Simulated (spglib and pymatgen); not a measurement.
Space group Cmmm (No. 65); a = 14.726 Å, b = 24.134 Å, c = 4.345 Å, α = β = γ = 90.00°

```json
[
 {"atom": "Nd", "site": "4g", "symmetry": "2mm", "x": "0.1842", "y": "0.0000", "z": "0.0000"},
 {"atom": "Nd", "site": "8p", "symmetry": "..m", "x": "0.1717", "y": "0.1766", "z": "0.0000"},
 {"atom": "Nd", "site": "4j", "symmetry": "m2m", "x": "0.5000", "y": "0.1056", "z": "0.5000"},
 {"atom": "In", "site": "4j", "symmetry": "m2m", "x": "0.5000", "y": "0.3105", "z": "0.5000"},
 {"atom": "In", "site": "4i", "symmetry": "m2m", "x": "0.0000", "y": "0.0871", "z": "0.0000"},
 {"atom": "In", "site": "8q", "symmetry": "..m", "x": "0.1586", "y": "0.2840", "z": "0.5000"},
 {"atom": "In", "site": "2d", "symmetry": "mmm", "x": "0.5000", "y": "0.5000", "z": "0.5000"},
 {"atom": "In", "site": "2b", "symmetry": "mmm", "x": "0.0000", "y": "0.5000", "z": "0.0000"},
 {"atom": "In", "site": "8q", "symmetry": "..m", "x": "0.2752", "y": "0.0938", "z": "0.5000"},
 {"atom": "In", "site": "4i", "symmetry": "m2m", "x": "0.0000", "y": "0.2774", "z": "0.0000"},
 {"atom": "Ni", "site": "8q", "symmetry": "..m", "x": "0.0961", "y": "0.0946", "z": "0.5000"},
 {"atom": "Ni", "site": "8p", "symmetry": "..m", "x": "0.3562", "y": "0.0543", "z": "0.0000"},
 {"atom": "Ni", "site": "4h", "symmetry": "2mm", "x": "0.1219", "y": "0.5000", "z": "0.5000"},
 {"atom": "Ni", "site": "8p", "symmetry": "..m", "x": "0.1381", "y": "0.3464", "z": "0.0000"}
]
```

Q: Compute the powder pattern for Cu Kα radiation (λ = 1.54184 Å).

A: Simulated powder pattern, Cu Kα, λ = 1.54184 Å (kinematic, ideal powder, no thermal factors, no anomalous dispersion; the 30 strongest lines at most, above 1 %, up to 2θ = 90°):

```json
[
 {"2θ (°)": "27.67", "I/Imax (%)": "5.9", "hkl": "(311)"},
 {"2θ (°)": "30.28", "I/Imax (%)": "22", "hkl": "(061)"},
 {"2θ (°)": "31.72", "I/Imax (%)": "7.7", "hkl": "(370)"},
 {"2θ (°)": "32.69", "I/Imax (%)": "32", "hkl": "(261)"},
 {"2θ (°)": "32.98", "I/Imax (%)": "5.4", "hkl": "(460)"},
 {"2θ (°)": "33.21", "I/Imax (%)": "100", "hkl": "(351)"},
 {"2θ (°)": "35.24", "I/Imax (%)": "15", "hkl": "(441)"},
 {"2θ (°)": "35.71", "I/Imax (%)": "13", "hkl": "(550)"},
 {"2θ (°)": "36.61", "I/Imax (%)": "20", "hkl": "(600)"},
 {"2θ (°)": "37.06", "I/Imax (%)": "16", "hkl": "(511)"},
 {"2θ (°)": "37.26", "I/Imax (%)": "12", "hkl": "(0 10 0)"},
 {"2θ (°)": "38.59", "I/Imax (%)": "4.6", "hkl": "(531)+(480)"},
 {"2θ (°)": "41.50", "I/Imax (%)": "16", "hkl": "(551)"},
 {"2θ (°)": "41.57", "I/Imax (%)": "44", "hkl": "(002)"},
 {"2θ (°)": "41.62", "I/Imax (%)": "9.3", "hkl": "(1 11 0)"},
 {"2θ (°)": "42.29", "I/Imax (%)": "6.5", "hkl": "(601)"},
 {"2θ (°)": "42.86", "I/Imax (%)": "11", "hkl": "(0 10 1)"},
 {"2θ (°)": "43.18", "I/Imax (%)": "4.5", "hkl": "(660)"},
 {"2θ (°)": "43.75", "I/Imax (%)": "7.4", "hkl": "(391)"},
 {"2θ (°)": "44.91", "I/Imax (%)": "6.2", "hkl": "(4 10 0)"},
 {"2θ (°)": "45.76", "I/Imax (%)": "4.7", "hkl": "(590)"},
 {"2θ (°)": "55.94", "I/Imax (%)": "6.7", "hkl": "(552)"},
 {"2θ (°)": "56.42", "I/Imax (%)": "5.1", "hkl": "(5 11 1)"},
 {"2θ (°)": "56.57", "I/Imax (%)": "11", "hkl": "(602)"},
 {"2θ (°)": "57.04", "I/Imax (%)": "6.9", "hkl": "(0 10 2)"},
 {"2θ (°)": "60.28", "I/Imax (%)": "6.0", "hkl": "(1 11 2)"},
 {"2θ (°)": "63.52", "I/Imax (%)": "11", "hkl": "(6 12 1)+(592)"},
 {"2θ (°)": "63.77", "I/Imax (%)": "16", "hkl": "(951)"},
 {"2θ (°)": "66.88", "I/Imax (%)": "5.2", "hkl": "(2 16 1)"},
 {"2θ (°)": "70.55", "I/Imax (%)": "11", "hkl": "(353)"}
]
```

Structure: Materials Project mp-1201881, relaxed with DFT. Worked out with spglib and pymatgen to 0.01 Å.
